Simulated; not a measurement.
# 7Li NMR of paramagnetic Na5LiFe2P2C2O14

Wanted: contact shifts and dipolar anisotropies of 7Li, 31P and 23Na in paramagnetic Na5LiFe2P2C2O14 at 330 K.

Calculated with an electronic-structure code; DFT, PBEsol+U, plane-wave PAW, default files (PAW set soft_2), collinear spin, scalar-relativistic.

## 1. The starting structure

Symmetry: Pm, No. 6, monoclinic system. The conventional cell has a = 5.226 Å, b = 6.699 Å, c = 8.952 Å, α = 90.00°, β = 92.67°, γ = 90.00°. Fe has 5 O at 2.10 to 2.13 Å nearest. Fe has 6 O at 2.12 to 2.28 Å nearest. P has 4 O at 1.54 to 1.56 Å nearest. Nearest to P lie 4 O at 1.54 to 1.56 Å. Nearest to Na lie 6 O at 2.27 to 2.82 Å. Na has 6 O at 2.34 to 2.88 Å nearest. Farther neighbours and most contacts between anions are not listed.

The cell is a computed entry of the Materials Project; it need not be the form that is stable at ambient conditions. The atoms were relaxed beforehand at this level of theory at fixed cell, with all moments parallel.

## 2. All moments parallel

With all Fe moments parallel, the spin density at each nucleus is that of the fully magnetised paramagnet. A Hubbard U holds the open shell closer to the ion than the plain functional does, which changes how much spin reaches the ligands.

File input.yaml:

```yaml
crystal:
  lattice:
    - [5.2257337762, 0.0, 0.0]
    - [0.0, 6.6988752908, 0.0]
    - [-0.4173252262, 0.0, 8.9424243035]
  atoms:
    - { symbol: Fe, position: [0.7813549795, 0.5, 0.6487669159], spin: 4.0 }
    - { symbol: Fe, position: [0.2239454027, 0.0, 0.344321402], spin: 4.0 }
    - { symbol: P, position: [0.7244731478, 0.0, 0.5829616227] }
    - { symbol: P, position: [0.2851143991, 0.5, 0.4098673477] }
    - { symbol: Na, position: [0.7785437031, 0.0, 0.9145233053] }
    - { symbol: Na, position: [0.2672626351, 0.7565144239, 0.729167925] }
    - { symbol: Na, position: [0.2672626351, 0.2434855761, 0.729167925] }
    - { symbol: Na, position: [0.7388554663, 0.2571963157, 0.2641699805] }
    - { symbol: Na, position: [0.7388554663, 0.7428036843, 0.2641699805] }
    - { symbol: O, position: [0.3173817476, 0.0, 0.9150227589] }
    - { symbol: O, position: [0.9394310116, 0.5, 0.9378975153] }
    - { symbol: O, position: [0.5414298971, 0.5, 0.8326249597] }
    - { symbol: O, position: [0.8036681546, 0.8137359284, 0.6798330113] }
    - { symbol: O, position: [0.8036681546, 0.1862640716, 0.6798330113] }
    - { symbol: O, position: [0.1518758101, 0.5, 0.5599811466] }
    - { symbol: O, position: [0.4275487766, 0.0, 0.5552365253] }
    - { symbol: O, position: [0.581046418, 0.5, 0.4401073979] }
    - { symbol: O, position: [0.8539649812, 0.0, 0.4319298204] }
    - { symbol: O, position: [0.2071856872, 0.3162554505, 0.3102131053] }
    - { symbol: O, position: [0.2071856872, 0.6837445495, 0.3102131053] }
    - { symbol: O, position: [0.4902046862, 0.0, 0.1496282893] }
    - { symbol: O, position: [0.0668667789, 0.0, 0.1125630397] }
    - { symbol: O, position: [0.5968650981, 0.5, 0.0818891686] }
    - { symbol: C, position: [0.6948206675, 0.5, 0.9522508385] }
    - { symbol: C, position: [0.2913290817, 0.0, 0.0570137265] }
    - { symbol: Li, position: [0.2204005268, 0.5, 0.1064531755] }
magnetization:
  spin_polarized: true
kpoints:
  mp_grid: { grid: [5, 4, 3] }
scf:
  lower_state_search: "off"
  occupations: { method: fermi_dirac, width: 0.02 }
hamiltonian:
  xc: pbesol
  hubbard: [{ species: Fe, l: d, u_eff: 4 }]
output:
  efg:
    contact_densities: true
    quadrupole_moments_barn: { Na: 0.104, O: -0.02558, Li: -0.0401 }
  forces: false
  write_density: true
  write_potential: true
  elf: true
  volumetric_format: npy
```

Launch:

```bash
$ dft run input.yaml --threads 8 --pin off --max-ram 16384MiB --backend cpu --events-out ev --progress --plain --runs-dir out
```

Numbers of over 12 decimals in the logs are rounded to 6 here.

The program printed:

```text
[a pick of lines, long numbers rounded; other set-up, energy and force rows are left out]
Functional definition: PBEsol
Crystal: 26 atoms, lattice volume = 313.043 Å³
Basis set: ecut = 420 eV, 6115 PW (Γ)
Symmetry: 2 space group operations
Magnetic group: BNS 6.18 (UNI 25), of the structure as read, at distance tolerance 6.8e-5 Å
k-points: 24 of 60 (time reversal used)
Functional: x = pbesol(κ = 0.804, μ = 0.123457), c = pbesol(β = 0.046)
SCF iter   1: F=—  HF=-26340.369183 eV  |F-HF|=—  |Δ(HF+E_count)|=         —  Δρ=2.41e-1 (↑7.92e-2 ↓2.41e-1)  dr2=3.93e2  dr2_m=2.58e1  M=1.928 μB ∫|m|=2.393 μB  β_m=0.30  ethr=3.10e-3  ⟨swp⟩=6.8  Hψ=25295  notcnv=0  defer=115
preconditioner: auto → Kerker (q_TF=auto, 2.493 Å⁻¹)  [metal: Δε(μ)=0.001 eV  Ē_g=14.800 eV  σ=0.020 eV  W_gap=0.01  n_scr=80 (ndim 8)  ℏωp=23.4 eV  f_vac=0.001  D(μ)=7.75/eV (n_scr^D=52)]
SCF iter   2: F=—  HF=-26323.950644 eV  |F-HF|=—  |Δ(HF+E_count)|=    1.64e1  Δρ=7.31e-2 (↑5.90e-2 ↓7.31e-2)  dr2=3.96e1  dr2_m=7.51e-1  M=8.635 μB ∫|m|=8.720 μB  β_m=0.30  ethr=3.10e-3  ⟨swp⟩=5.2  Hψ=13621  notcnv=0  defer=1011
SCF iter   3: F=—  HF=-26318.007449 eV  |F-HF|=—  |Δ(HF+E_count)|=    5.94e0  Δρ=4.47e-2 (↑3.16e-2 ↓4.47e-2)  dr2=1.48e1  dr2_m=6.69e-1  M=8.000 μB ∫|m|=8.067 μB  β_m=0.30  ethr=3.10e-3  ⟨swp⟩=3.4  Hψ=11836  notcnv=0  defer=1029
SCF iter   4: F=—  HF=-26317.090229 eV  |F-HF|=—  |Δ(HF+E_count)|=   9.17e-1  Δρ=3.05e-2 (↑2.00e-2 ↓3.05e-2)  dr2=6.42e0  dr2_m=3.67e-1  M=8.000 μB ∫|m|=8.053 μB  β_m=0.46  ethr=3.10e-3  ⟨swp⟩=2.6  Hψ=11320  notcnv=0  defer=1075
SCF iter   5: F=—  HF=-26317.246112 eV  |F-HF|=—  |Δ(HF+E_count)|=   1.56e-1  Δρ=1.57e-2 (↑1.15e-2 ↓1.57e-2)  dr2=2.60e0  dr2_m=8.30e-2  M=8.000 μB ∫|m|=8.062 μB  β_m=0.62  ethr=3.10e-3  ⟨swp⟩=2.9  Hψ=9357  notcnv=0  defer=1044
SCF iter   6: F=—  HF=-26316.932492 eV  |F-HF|=—  |Δ(HF+E_count)|=   3.14e-1  Δρ=5.69e-3 (↑5.60e-3 ↓5.69e-3)  dr2=7.36e-1  dr2_m=9.32e-3  M=8.000 μB ∫|m|=8.048 μB  β_m=0.63  ethr=1.43e-3  ⟨swp⟩=3.4  Hψ=8163  notcnv=0  defer=1035
SCF iter   7: F=—  HF=-26316.779947 eV  |F-HF|=—  |Δ(HF+E_count)|=   1.53e-1  Δρ=4.17e-3 (↑2.73e-3 ↓4.17e-3)  dr2=3.04e-1  dr2_m=5.99e-3  M=8.000 μB ∫|m|=8.045 μB  β_m=0.82  ethr=4.05e-4  ⟨swp⟩=2.8  Hψ=10810  notcnv=0  defer=1035
SCF iter   8: F=—  HF=-26316.756247 eV  |F-HF|=—  |Δ(HF+E_count)|=   2.37e-2  Δρ=1.45e-3 (↑1.45e-3 ↓1.38e-3)  dr2=7.61e-2  dr2_m=6.10e-4  M=8.000 μB ∫|m|=8.041 μB  β_m=0.85  ethr=1.67e-4  ⟨swp⟩=3.2  Hψ=8351  notcnv=0  defer=1047
preconditioner: auto → Resta (q_TF=auto, 2.493 Å⁻¹)  ε∞=3.1  [insulator: Δε(μ)=3.330 eV  Ē_g=17.956 eV  σ=0.020 eV  W_gap=1.00  n_scr=80 (ndim 8)  ℏωp=26.0 eV  f_vac=0.119  D(μ)=0.00/eV (n_scr^D=0)  ε∞_Penn≈3.1]
SCF iter   9: F=—  HF=-26316.744599 eV  |F-HF|=—  |Δ(HF+E_count)|=   1.16e-2  Δρ=1.34e-3 (↑1.34e-3 ↓1.34e-3)  dr2=1.99e-2  dr2_m=1.03e-4  M=8.000 μB ∫|m|=8.040 μB  β_m=0.84  ethr=4.18e-5  ⟨swp⟩=3.5  Hψ=11077  notcnv=0  defer=1051
SCF iter  10: F=—  HF=-26316.742737 eV  |F-HF|=—  |Δ(HF+E_count)|=   1.86e-3  Δρ=6.51e-4 (↑5.82e-4 ↓6.51e-4)  dr2=4.16e-3  dr2_m=4.06e-5  M=8.000 μB ∫|m|=8.041 μB  β_m=0.79  ethr=1.09e-5  ⟨swp⟩=2.8  Hψ=9671  notcnv=0  defer=1051
[...]
SCF iter  13: F=—  HF=-26316.742776 eV  |F-HF|=—  |Δ(HF+E_count)|=   1.06e-4  Δρ=1.34e-4 (↑7.52e-5 ↓1.34e-4)  dr2=4.24e-5  dr2_m=1.15e-5  M=8.000 μB ∫|m|=8.041 μB  β_m=0.90  ethr=1.05e-7  ⟨swp⟩=2.9  Hψ=9857  notcnv=0  defer=1051
SCF iter  14: F=—  HF=-26316.742802 eV  |F-HF|=—  |Δ(HF+E_count)|=   2.64e-5  Δρ=1.07e-4 (↑5.27e-5 ↓1.07e-4)  dr2=2.59e-5  dr2_m=7.15e-6  M=8.000 μB ∫|m|=8.041 μB  β_m=0.95  ethr=2.33e-8  ⟨swp⟩=2.9  Hψ=10237  notcnv=0  defer=1051
SCF iter  15: F=—  HF=-26316.742906 eV  |F-HF|=—  |Δ(HF+E_count)|=   1.04e-4  Δρ=8.63e-5 (↑6.14e-5 ↓8.63e-5)  dr2=2.94e-5  dr2_m=3.42e-6  M=8.000 μB ∫|m|=8.041 μB  β_m=0.96  ethr=1.42e-8  ⟨swp⟩=2.9  Hψ=9703  notcnv=0  defer=1051
SCF iter  16: F=—  HF=-26316.742986 eV  |F-HF|=—  |Δ(HF+E_count)|=   8.02e-5  Δρ=4.69e-5 (↑3.19e-5 ↓4.69e-5)  dr2=9.80e-6  dr2_m=9.24e-7  M=8.000 μB ∫|m|=8.041 μB  β_m=0.98  ethr=1.42e-8  ⟨swp⟩=3.0  Hψ=9572  notcnv=0  defer=1051
SCF iter  17: F=—  HF=-26316.743013 eV  |F-HF|=—  |Δ(HF+E_count)|=   2.73e-5  Δρ=3.92e-5 (↑3.10e-5 ↓3.92e-5)  dr2=8.44e-6  dr2_m=5.18e-7  M=8.000 μB ∫|m|=8.041 μB  β_m=0.93  ethr=5.38e-9  ⟨swp⟩=3.1  Hψ=11116  notcnv=0  defer=1051
SCF iter  18: F=—  HF=-26316.743021 eV  |F-HF|=—  |Δ(HF+E_count)|=   7.92e-6  Δρ=2.29e-5 (↑8.14e-6 ↓2.29e-5)  dr2=9.43e-7  dr2_m=3.37e-7  M=8.000 μB ∫|m|=8.041 μB  β_m=0.96  ethr=4.64e-9  ⟨swp⟩=2.5  Hψ=9278  notcnv=0  defer=1051
SCF iter  19: F=—  HF=-26316.743027 eV  |F-HF|=—  |Δ(HF+E_count)|=   5.58e-6  Δρ=1.77e-5 (↑1.08e-5 ↓1.77e-5)  dr2=1.19e-6  dr2_m=1.48e-7  M=8.000 μB ∫|m|=8.041 μB  β_m=0.98  ethr=5.18e-10  ⟨swp⟩=3.2  Hψ=10541  notcnv=0  defer=1051
SCF iter  20: F=—  HF=-26316.743031 eV  |F-HF|=—  |Δ(HF+E_count)|=   3.88e-6  Δρ=1.56e-5 (↑1.53e-5 ↓1.56e-5)  dr2=2.04e-6  dr2_m=3.26e-8  M=8.000 μB ∫|m|=8.041 μB  β_m=0.80  ethr=5.18e-10  ⟨swp⟩=3.1  Hψ=11322  notcnv=0  defer=1051
SCF iter  21: F=—  HF=-26316.743031 eV  |F-HF|=—  |Δ(HF+E_count)|=   4.80e-8  Δρ=6.04e-6 (↑5.23e-6 ↓6.04e-6)  dr2=2.95e-7  dr2_m=7.44e-9  M=8.000 μB ∫|m|=8.041 μB  β_m=0.74  ethr=5.18e-10  ⟨swp⟩=3.0  Hψ=11083  notcnv=0  defer=1051
[...]
atom   8  Na V_zz =    +0.815471   η = 0.8513   by run symmetry: allowed   C_q = +2.0507 MHz
            electrostatic potential = -977.618960 V   contact ρ = 5875.902302 e/Å³   contact ρ_s (e/Å³): all electrons -0.003656, valence -0.003497
  atom   9  Na V_zz =    +0.815471   η = 0.8513   by run symmetry: allowed   C_q = +2.0507 MHz
            electrostatic potential = -977.618960 V   contact ρ = 5875.902302 e/Å³   contact ρ_s (e/Å³): all electrons -0.003656, valence -0.003497
  atom  10  O  V_zz =   +11.479992   η = 0.9242   by run symmetry: allowed   C_q = -7.1006 MHz
            electrostatic potential = -619.177624 V   contact ρ = 2142.375582 e/Å³   contact ρ_s (e/Å³): all electrons +0.014109, valence +0.023002
  atom  11  O  V_zz =   +11.061575   η = 0.8823   by run symmetry: allowed   C_q = -6.8418 MHz
            electrostatic potential = -619.165036 V   contact ρ = 2143.091799 e/Å³   contact ρ_s (e/Å³): all electrons +0.112147, valence +0.133593
  atom  12  O  V_zz =   +11.668665   η = 0.5831   by run symmetry: allowed   C_q = -7.2173 MHz
            electrostatic potential = -619.032814 V   contact ρ = 2142.680275 e/Å³   contact ρ_s (e/Å³): all electrons +0.318474, valence +0.355081
  atom  13  O  V_zz =    +9.047949   η = 0.1847   by run symmetry: allowed   C_q = -5.5964 MHz
            electrostatic potential = -619.308106 V   contact ρ = 2142.463139 e/Å³   contact ρ_s (e/Å³): all electrons +0.458912, valence +0.505068
  atom  14  O  V_zz =    +9.047949   η = 0.1847   by run symmetry: allowed   C_q = -5.5964 MHz
            electrostatic potential = -619.308106 V   contact ρ = 2142.463139 e/Å³   contact ρ_s (e/Å³): all electrons +0.458912, valence +0.505068
  atom  15  O  V_zz =    +9.252489   η = 0.0629   by run symmetry: allowed   C_q = -5.7229 MHz
            electrostatic potential = -619.337381 V   contact ρ = 2142.231934 e/Å³   contact ρ_s (e/Å³): all electrons +0.261480, valence +0.289867
  atom  16  O  V_zz =    +8.563642   η = 0.2677   by run symmetry: allowed   C_q = -5.2968 MHz
            electrostatic potential = -619.389416 V   contact ρ = 2142.617079 e/Å³   contact ρ_s (e/Å³): all electrons +0.382794, valence +0.416909
  atom  17  O  V_zz =    +8.596281   η = 0.2224   by run symmetry: allowed   C_q = -5.3170 MHz
            electrostatic potential = -619.359344 V   contact ρ = 2142.561086 e/Å³   contact ρ_s (e/Å³): all electrons +0.407307, valence +0.450333
  atom  18  O  V_zz =    +8.993563   η = 0.0832   by run symmetry: allowed   C_q = -5.5627 MHz
            electrostatic potential = -619.444748 V   contact ρ = 2142.273133 e/Å³   contact ρ_s (e/Å³): all electrons +0.375804, valence +0.407821
  atom  19  O  V_zz =    +8.382582   η = 0.2744   by run symmetry: allowed   C_q = -5.1848 MHz
            electrostatic potential = -619.288094 V   contact ρ = 2142.628611 e/Å³   contact ρ_s (e/Å³): all electrons +0.452989, valence +0.495976
  atom  20  O  V_zz =    +8.382582   η = 0.2744   by run symmetry: allowed   C_q = -5.1848 MHz
            electrostatic potential = -619.288094 V   contact ρ = 2142.628611 e/Å³   contact ρ_s (e/Å³): all electrons +0.452989, valence +0.495976
  atom  21  O  V_zz =   +11.025668   η = 0.6375   by run symmetry: allowed   C_q = -6.8196 MHz
            electrostatic potential = -619.129000 V   contact ρ = 2142.913037 e/Å³   contact ρ_s (e/Å³): all electrons +0.254171, valence +0.293909
  atom  22  O  V_zz =   +10.911600   η = 0.6976   by run symmetry: allowed   C_q = -6.7491 MHz
            electrostatic potential = -619.157113 V   contact ρ = 2143.056511 e/Å³   contact ρ_s (e/Å³): all electrons +0.302559, valence +0.349143
  atom  23  O  V_zz =   +11.577421   η = 0.8986   by run symmetry: allowed   C_q = -7.1609 MHz
            electrostatic potential = -619.181674 V   contact ρ = 2142.389295 e/Å³   contact ρ_s (e/Å³): all electrons +0.016896, valence +0.025016
  atom  24  C  V_zz =    +2.486804   η = 0.1373   by run symmetry: allowed
            electrostatic potential = -408.247148 V   contact ρ = 860.066932 e/Å³   contact ρ_s (e/Å³): all electrons -0.004010, valence -0.002246
  atom  25  C  V_zz =    +2.521343   η = 0.0652   by run symmetry: allowed
            electrostatic potential = -408.275631 V   contact ρ = 860.114511 e/Å³   contact ρ_s (e/Å³): all electrons -0.025872, valence -0.024508
  atom  26  Li V_zz =    -0.182697   η = 0.9149   by run symmetry: allowed   C_q = +0.1771 MHz
            electrostatic potential = -166.959518 V   contact ρ = 92.902178 e/Å³   contact ρ_s (e/Å³): all electrons +0.003669, valence +0.003627
--- Band table (eV; the first three rows and the last of 48) ---
  k-point 0 ↑: bands = ["-83.2702", "-83.1003", "-50.4529", "-50.3447", "-49.1669", "-48.8948", "-48.7092", "-48.5820", "-45.1018", "-44.8722", "-44.8687", "-44.8290", "-44.8255", "-38.8265", "-17.5160", "-17.3509", "-17.2378", "-17.2020", "-17.1668", "-17.0246", "-17.0026", "-16.9810", "-16.9742", "-16.9646", "-16.9509", "-16.9402", "-16.9332", "-16.9258", "-16.9149", "-16.9086", "-16.8863", "-16.0654", "-15.9235",  [...]
  k-point 1 ↑: bands = ["-83.2702", "-83.1003", "-50.4529", "-50.3447", "-49.1669", "-48.8948", "-48.7092", "-48.5820", "-45.1018", "-44.8722", "-44.8687", "-44.8290", "-44.8255", "-38.8265", "-17.5172", "-17.3502", "-17.2378", "-17.2019", "-17.1652", "-17.0370", "-17.0054", "-16.9892", "-16.9810", "-16.9579", "-16.9509", "-16.9402", "-16.9332", "-16.9166", "-16.9086", "-16.8952", "-16.8863", "-16.0760", "-15.9243",  [...]
  k-point 2 ↑: bands = ["-83.2702", "-83.1003", "-50.4529", "-50.3447", "-49.1669", "-48.8948", "-48.7092", "-48.5820", "-45.1018", "-44.8717", "-44.8691", "-44.8286", "-44.8260", "-38.8265", "-17.5143", "-17.3525", "-17.2341", "-17.2019", "-17.1646", "-17.0152", "-16.9994", "-16.9835", "-16.9772", "-16.9678", "-16.9594", "-16.9485", "-16.9429", "-16.9291", "-16.9192", "-16.8905", "-16.8783", "-16.0473", "-15.9298",  [...]
  k-point 23 ↓: bands = ["-79.0616", "-78.8801", "-45.6930", "-45.5549", "-45.2366", "-45.1011", "-45.0499", "-45.0037", "-44.8842", "-44.8707", "-44.8697", "-44.8277", "-44.8263", "-38.8255", "-17.5598", "-17.3319", "-17.2252", "-17.2169", "-17.0650", "-17.0178", "-17.0030", "-16.9881", "-16.9779", "-16.9691", "-16.9662", "-16.9601", "-16.9439", "-16.9351", "-16.9344", "-16.8691", "-16.8624", "-15.9320", "-15.8506", [...]
Occupation matrices written to <dir>
[key lines of the parts left out:]
SCF converged after 22 iterations
Magnetization: 8.0000 μB (95.0000 up, 87.0000 down)
Free energy (F): -26316.743031 eV
Fermi energy:    6.568701 eV
```

It took 76 s on 8 threads of Arm Neoverse V2, shared host; peak memory 2.7 GiB.

The cell holds 8.00 μB on 2 Fe, so S = 2.00. The contact field is B = (2μ₀/3) μB ρ_s, 7.769 T for 1 e/Å³, and A_iso = γB/(2πS) sums over all ions. The valence part leaves out the polarisation of the shells that the files keep in the core (H has none; for Li and Na most or all inner electrons count as valence):

| site | atom | atoms in cell | links to Fe | field (T) | valence part (T) | A_iso (MHz) |
| --- | --- | --- | --- | --- | --- | --- |
| Li | 26 | 1 | 3 Fe through links of 132° (2) and 152° (1) | 0.0285 | 0.0282 | 0.236 |
| P(1) | 3 | 1 | 4 Fe through links of 127 to 135° (3) and 140° (1) | 1.82 | 1.79 | 15.7 |
| P(2) | 4 | 1 | 4 Fe through links of 127 to 134° (3) and 141° (1) | 1.36 | 1.35 | 11.8 |
| Na(1) | 5 | 1 | 4 Fe through links of 128° (2), 160° (1) and 177° (1) | 0.172 | 0.170 | 0.967 |
| Na(2) | 6 | 2 | 3 Fe through links of 81 to 88° (3), 94° (1) and 113° (1) | -0.0263 | -0.0248 | -0.148 |
| Na(3) | 8 | 2 | 3 Fe through links of 76 to 84° (3), 89 to 91° (2) and 114° (1) | -0.0284 | -0.0272 | -0.160 |
| C(1) | 24 | 1 | 1 Fe through links of 80° (1) and 106° (1) | -0.0312 | -0.0174 | -0.167 |
| C(2) | 25 | 1 | 1 Fe through links of 89 to 93° (2) | -0.201 | -0.190 | -1.08 |
| O(1) | 10 | 1 | no Fe within 3.2 Å | 0.110 | 0.179 | -0.316 |
| O(2) | 11 | 1 | bonded to 1 Fe at 2.68 Å | 0.871 | 1.04 | -2.52 |
| O(3) | 12 | 1 | bonded to 1 Fe at 2.12 Å | 2.47 | 2.76 | -7.14 |
| O(4) | 13 | 2 | bonded to 1 Fe at 2.12 Å | 3.57 | 3.92 | -10.3 |
| O(5) | 15 | 1 | bonded to 1 Fe at 2.13 Å | 2.03 | 2.25 | -5.87 |
| O(6) | 16 | 1 | bonded to 1 Fe at 2.12 Å | 2.97 | 3.24 | -8.59 |
| O(7) | 17 | 1 | bonded to 1 Fe at 2.10 Å | 3.16 | 3.50 | -9.14 |
| O(8) | 18 | 1 | bonded to 1 Fe at 2.12 Å | 2.92 | 3.17 | -8.43 |
| O(9) | 19 | 2 | bonded to 1 Fe at 2.14 Å | 3.52 | 3.85 | -10.2 |
| O(10) | 21 | 1 | bonded to 1 Fe at 2.28 Å | 1.97 | 2.28 | -5.70 |
| O(11) | 22 | 1 | bonded to 1 Fe at 2.20 Å | 2.35 | 2.71 | -6.79 |
| O(12) | 23 | 1 | no Fe within 3.2 Å | 0.131 | 0.194 | -0.379 |

Spin density in the ac plane at fractional y = 0.000, with atoms of Fe and P and Na and O and C within 0.2 Å of it.

Ten even steps from '_' (0.0 e/Å³) to '@' (6.4 e/Å³), each cell a mean:
```
____________________________
____________________________
____________________________
____________________________
____________________________
____________________________
____________________________
____________________________
____________________________
____________________________
____________________________
____________________________
____________________________
____..::..__________________
____++@@--__________________
____--##--__________________
____..______________________
____________________________
____________________________
____________________________
____________________________
____________________________
____________________________
```
Columns run along a (5.2 Å), rows up along c (9.0 Å). Atoms in or near the plane, at fractional coordinates: Fe at (0.22, 0.34), P at (0.72, 0.58), Na at (0.78, 0.91), O at (0.32, 0.92), O at (0.43, 0.56), O at (0.85, 0.43), O at (0.49, 0.15), O at (0.07, 0.11), C at (0.29, 0.06).

(Continued in part 2 of 2.)

[Logs are printed without paths, hosts, clocks, repeated set-up lines and the standing remarks that a program may print on its own settings, such as how far it seeks lower states.]

[Hosts, paths, dates, database ids (printed as entryN), source tags and the programs' standing remarks are cut or masked in the printed files.]
